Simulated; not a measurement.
Input for the program: R-r2SCAN/def2-TZVPPD on PH3 (SMILES P) with ghost functions, monomers drawn apart or pushed together. Files ending in .json are basis or fitting sets from the Basis Set Exchange.

Input for the program:
```yaml
crystal:
  periodic: [false, false, false]
  atoms:
    - {symbol: P, position_ang: [-0.24574023, -0.09857167, 0.36338378]}
    - {symbol: H, position_ang: [0.62911160, -1.20414903, 0.49038457]}
    - {symbol: H, position_ang: [-1.41156974, -0.86927398, 0.58844058]}
    - {symbol: H, position_ang: [-0.33038640, -0.20011901, -1.05035054]}
basis:
  gaussian:
    orbitals: def2-TZVPPD.json
    ghost_atoms:
      - {symbol: O, position_ang: [-0.21857954, -0.76383615, 3.20951340]}
      - {symbol: C, position_ang: [-0.01707348, 0.36240836, 3.56743761]}
      - {symbol: O, position_ang: [0.10735895, 0.75155560, 4.84580582]}
      - {symbol: H, position_ang: [0.09218224, 1.22258702, 2.89668366]}
      - {symbol: H, position_ang: [0.00503734, -0.03524674, 5.40715888]}
hamiltonian:
  xc: {name: r2SCAN}
scf: {lower_state_search: off}
```

Output:

```
Functional definition: r2SCAN
[...]
these checks for a lower state are left out or cut short: stability, starts, cluster_reference, orbital_swaps, neighbouring_geometries, increment
integrals: 0.16 GiB planned
1117 factors; their error is unknown
mean field: 1.16 GiB planned
mean field evaluation 1: about -9336.1567 eV, gradient 1.4e1 eV
mean field evaluation 2: about -9336.4697 eV, gradient 1.2e1 eV
mean field evaluation 4: about -9336.8124 eV, gradient 4.3e-1 eV
mean field evaluation 8: about -9336.7935 eV, gradient 6.1e-3 eV
mean field evaluation 16: about -9336.7935 eV, gradient 2.8e-6 eV
mean field -9336.79354588 eV, -343.1208341050 hartree, gradient 2.8e-6 eV, S^2 0.000000; 0 other end points of the search recorded, 0 dependent functions left out
reference -9336.79355878 eV, -343.1208345793 hartree; 9, 9 occupied and 241, 241 virtual orbitals, 1117 factors
Total energy: -9336.79355878 eV, -343.1208345793 hartree
Checks for a lower state left out: stability, starts, cluster_reference, orbital_swaps, neighbouring_geometries, increment
```

The run converged.

Cost: around 3 core-seconds (rough).
